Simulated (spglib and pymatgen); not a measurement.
The cell below is in an arbitrary setting: basis, origin, orientation and order of atoms are not standard.

```
CELL_PARAMETERS angstrom
     21.10271     3.72899     5.99537
     21.10271     0.00000     5.99537
     21.10271     3.72899     0.00000
ATOMIC_POSITIONS crystal
  Rh 0.11614 0.52259 0.54369
  Rh 0.76722 0.37151 0.39261
  Rh 0.86794 0.75235 0.79189
  Rh 0.97854 0.14175 0.18129
  Rh 0.61802 0.87151 0.54181
  Rh 0.75562 0.25235 0.90421
  Rh 0.96694 0.02259 0.69289
  Rh 0.86622 0.64175 0.29361
  Se 0.38598 0.45435 0.77385
  Se 0.32707 0.30677 0.33276
  Se 0.28572 0.82563 0.87411
  Se 0.83358 0.95435 0.32625
  Se 0.19128 0.32563 0.96855
  Se 0.34818 0.93975 0.31165
  Se 0.55967 0.18372 0.60016
  Se 0.54651 0.58733 0.61332
  Se 0.18765 0.80677 0.47218
  Se 0.20115 0.68372 0.95868
  Se 0.17449 0.21038 0.48534
  Se 0.40709 0.08733 0.75274
  Se 0.54288 0.06847 0.11695
  Se 0.90058 0.43975 0.75925
  Se 0.53301 0.71038 0.12682
  Se 0.44844 0.56847 0.21139
```

Problem. What is the symmetry of this crystal? Give space group, standard cell and sites.

Solution. Orthorhombic, point group mmm, Pearson symbol oP24; the primitive cell holds 24 atoms. Sites, in one of the equivalent choices of origin:

Space group Pnma (No. 62); a = 21.1027 Å, b = 3.7290 Å, c = 5.9954 Å, α = β = γ = 90.00°

```json
[
 {"atom": "Rh", "site": "4c", "symmetry": ".m.", "x": "0.0755", "y": "0.2500", "z": "0.4254"},
 {"atom": "Rh", "site": "4c", "symmetry": ".m.", "x": "0.3053", "y": "0.2500", "z": "0.4438"},
 {"atom": "Se", "site": "4c", "symmetry": ".m.", "x": "0.3597", "y": "0.2500", "z": "0.0697"},
 {"atom": "Se", "site": "4c", "symmetry": ".m.", "x": "0.2367", "y": "0.7500", "z": "0.3207"},
 {"atom": "Se", "site": "4c", "symmetry": ".m.", "x": "0.1214", "y": "0.2500", "z": "0.0472"},
 {"atom": "Se", "site": "4c", "symmetry": ".m.", "x": "0.0073", "y": "0.7500", "z": "0.2762"}
]
```

Structure: Materials Project mp-1192175, relaxed with DFT. Worked out with spglib and pymatgen to 0.01 Å.
